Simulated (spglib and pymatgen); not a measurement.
A powder of Sr(GePd)$_{2}$ is tetragonal.

Simulated powder pattern, Cu Kα1, λ = 1.54056 Å (kinematic, ideal powder, no thermal factors, no anomalous dispersion; the 18 strongest lines at most, above 1 %, up to 2θ = 90°):

| 2θ (°) | I/Imax (%) |
|---|---|
| 17.24 | 29 |
| 33.10 | 48 |
| 33.63 | 100 |
| 34.88 | 6.4 |
| 40.97 | 67 |
| 44.75 | 9.5 |
| 45.74 | 36 |
| 48.84 | 12 |
| 53.65 | 24 |
| 54.87 | 6.3 |
| 59.33 | 22 |
| 61.75 | 20 |
| 65.60 | 9.8 |
| 69.96 | 22 |
| 78.00 | 14 |
| 84.10 | 6.5 |
| 87.90 | 14 |
| 88.84 | 7.1 |

**Question.** Index the lines and give the lattice centring and cell parameters.

**Answer.** Centring I, a = b = 4.402 Å, c = 10.281 Å, α = β = γ = 90.00°. Lines: 17.24° (002), 33.10° (103), 33.63° (112), 34.88° (004), 40.97° (200), 44.75° (202), 45.74° (114), 48.84° (105), 53.65° (213), 54.87° (204), 59.33° (220), 61.75° (116), 65.60° (215), 69.96° (312), 78.00° (314), 84.10° (323), 87.90° (208), 88.84° (400). The structure behind the pattern has space group I4/mmm (No. 139); the lines alone need not fix it.

The structure is the DFT-relaxed one (GGA, GGA+U or r2SCAN) of Materials Project entry mp-978986. By spglib and pymatgen, symprec 0.01 Å.
